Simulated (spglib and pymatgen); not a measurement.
La₂Co₇ structure problem

A powder of La$_{2}$Co$_{7}$ is trigonal.

Simulated powder pattern, Fe Kα, λ = 1.93735 Å (kinematic, ideal powder, no thermal factors, no anomalous dispersion; the 18 strongest lines at most, above 1 %, up to 2θ = 90°):

| 2θ (°) | I/Imax (%) |
|---|---|
| 40.09 | 40 |
| 42.57 | 29 |
| 45.29 | 44 |
| 50.62 | 6.9 |
| 52.90 | 33 |
| 53.19 | 8.7 |
| 53.61 | 100 |
| 56.01 | 17 |
| 58.83 | 11 |
| 59.48 | 6.5 |
| 59.50 | 6.0 |
| 80.10 | 12 |
| 81.75 | 9.8 |
| 83.49 | 10 |
| 83.66 | 8.1 |
| 84.07 | 7.9 |
| 86.55 | 13 |
| 89.99 | 25 |

What lattice and cell parameters give these lines?

Centring R, a = b = 5.0314 Å, c = 37.1332 Å, α = β = 90.00°, γ = 120.00°. Lines: 40.09° (1 0 -1 10), 42.57° (0 1 -1 11), 45.29° (1 1 -2 0), 50.62° (0 1 -1 14), 52.90° (0 2 -2 1), 53.19° (2 0 -2 2), 53.61° (1 1 -2 9), 56.01° (0 0 0 18), 58.83° (2 0 -2 8), 59.48° (0 1 -1 17), 59.50° (1 1 -2 12), 80.10° (2 1 -3 10), 81.75° (1 2 -3 11), 83.49° (0 2 -2 19), 83.66° (3 0 -3 0), 84.07° (1 1 -2 21), 86.55° (2 0 -2 20), 89.99° (0 3 -3 9)+(3 0 -3 9). The structure behind the pattern has space group R-3m, hexagonal axes (No. 166); the lines alone need not fix it.

Structure: Materials Project mp-1189382, relaxed with DFT. (spglib and pymatgen; tolerance 0.01 Å.)
